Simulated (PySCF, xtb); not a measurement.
Homolysis of single bonds, series C F-Cl. Isolated molecules, 0 K electronic values unless said otherwise. Strings in code marks are SMILES.

Quantity: homolytic bond dissociation enthalpy at 298 K (no spin–orbit term), in eV. Enthalpy corrections at 298 K come from GFN2-xTB frequencies (xtb).

Level 1: B3LYP/6-311+G** // PBE0-D3(BJ)/def2-TZVP (PySCF)
Level 2: PBE/6-31G* // PBE0-D3(BJ)/def2-TZVP (PySCF)
Level 3: HF/3-21G // PBE0-D3(BJ)/def2-TZVP (PySCF)
Level 4: HF/6-31G* // PBE0-D3(BJ)/def2-TZVP (PySCF)

| species | level 1 | level 2 | level 3 | level 4 |
|---|---|---|---|---|
| C–Cl bond of `FC(F)(Cl)Cl`, giving `F[C](F)Cl` and `[Cl]` | 3.14 | 3.52 | 1.32 | 1.97 |
| C–Cl bond of `FC(Cl)(Cl)Cl`, giving `F[C](Cl)Cl` and `[Cl]` | 2.86 | 3.22 | 1.29 | 1.67 |
| F–C bond of `FC(F)(F)Cl`, giving `F[C](F)Cl` and `[F]` | 4.96 | 5.63 | 3.27 | 3.61 |
| F–C bond of `FC(F)(Cl)Cl`, giving `F[C](Cl)Cl` and `[F]` | 4.66 | 5.26 | 2.86 | 3.17 |
| F–C bond of `FC(F)(F)F`, giving `F[C](F)F` and `[F]` | 5.24 | 5.96 | 3.71 | 4.00 |
| C–Cl bond of `FC(F)(F)Cl`, giving `F[C](F)F` and `[Cl]` | 3.41 | 3.81 | 1.44 | 2.25 |
| F–C bond of `FC(Cl)(Cl)Cl`, giving `Cl[C](Cl)Cl` and `[F]` | 4.29 | 4.83 | 2.40 | 2.64 |
| Cl–C bond of `ClC(Cl)(Cl)Cl`, giving `Cl[C](Cl)Cl` and `[Cl]` | 2.54 | 2.88 | 1.25 | 1.31 |
